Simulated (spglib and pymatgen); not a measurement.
A powder of Na$_{2}$NbF$_{6}$ is tetragonal.

Simulated powder pattern, Cu Kα, λ = 1.54184 Å (kinematic, ideal powder, no thermal factors, no anomalous dispersion; the 18 strongest lines at most, above 1 %, up to 2θ = 90°):

```
2θ (°)  I/Imax (%)
------  ----------
17.29           37
19.79           99
25.25          100
30.76           22
31.72           51
36.60           31
40.43          9.1
41.42           18
48.73           73
51.84           24
53.60           13
58.51          9.7
60.14           15
61.39          7.4
62.06           29
77.80           11
83.35          7.5
85.04          9.1
```

Problem. What lattice and cell parameters give these lines?

Solution. Centring P, a = b = 4.9887 Å, c = 10.2595 Å, α = β = γ = 90.00°. Lines: 17.29° (002), 19.79° (101), 25.25° (110), 30.76° (112), 31.72° (103), 36.60° (113), 40.43° (210), 41.42° (211), 48.73° (213), 51.84° (220), 53.60° (006), 58.51° (310), 60.14° (116), 61.39° (215), 62.06° (303), 77.80° (226), 83.35° (316), 85.04° (413). The structure behind the pattern has space group P4₂/mnm (No. 136); the lines alone need not fix it.

The structure is the DFT-relaxed one (GGA, GGA+U or r2SCAN) of Materials Project entry mp-9753. (spglib and pymatgen; tolerance 0.01 Å.)
